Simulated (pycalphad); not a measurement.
Computed with pycalphad from the COST 507 light-alloy database (1999), at 1 atm. These are 1990s assessments: newer ones move some temperatures and phases.

### Question
How does the equilibrium phase assembly of Li-6.017Al (wt.%) change on cooling from 600 K to 300 K?

### Answer
```csv
T (K),phases above,phases below
469.9,liquid,AL4LI9 + liquid
449 ± 1,AL4LI9 + liquid,AL4LI9 + bcc
```
Changes were sought between steps of 10 K, so a narrower field can be missed.

Database names, with the compositions (at.%) that they take in these runs: AL4LI9: Li 69 Al 31.
